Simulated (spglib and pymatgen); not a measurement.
## TbInPt₂ in P6₃/mmc

```cif
data_In2Pt4Tb2
_chemical_formula_sum 'Tb2 In2 Pt4'
_space_group_name_H-M_alt 'P63/mmc'
_space_group_IT_number 194
_space_group_name_Hall '-P 6c 2c'
_cell_length_a 4.55233
_cell_length_b 4.55233
_cell_length_c 9.03571
_cell_angle_alpha 90.000
_cell_angle_beta 90.000
_cell_angle_gamma 120.000
loop_
_atom_site_label
_atom_site_type_symbol
_atom_site_symmetry_multiplicity
_atom_site_Wyckoff_symbol
_atom_site_fract_x
_atom_site_fract_y
_atom_site_fract_z
_atom_site_occupancy
Tb1 Tb 2 c 0.33333 0.66667 0.25000 1
In1 In 2 a 0.00000 0.00000 0.00000 1
Pt1 Pt 4 f 0.66667 0.33333 0.09132 1
```

Problem. What layers does a cut along (101) meet, and what is the surface unit cell?

Solution. Surface mesh 4.552 Å × 10.118 Å, angle 103.0°, area 44.88 Å². The stacking repeats (up to a lateral shift) every 3.613 Å. Layers (atoms within 0.1 Å grouped), per mesh:

```tsv
layer	height (Å)	atoms	gap to next (Å)
1	0.00	Tb	0.30
2	0.30	In	0.30
3	0.60	Tb	0.63
4	1.23	Pt	0.60
5	1.84	Pt	0.27
6	2.11	In	0.27
7	2.38	Pt	0.60
8	2.98	Pt	0.63
```

The structure is the DFT-relaxed one (GGA, GGA+U or r2SCAN) of Materials Project entry mp-1092248. By spglib and pymatgen, symprec 0.01 Å.
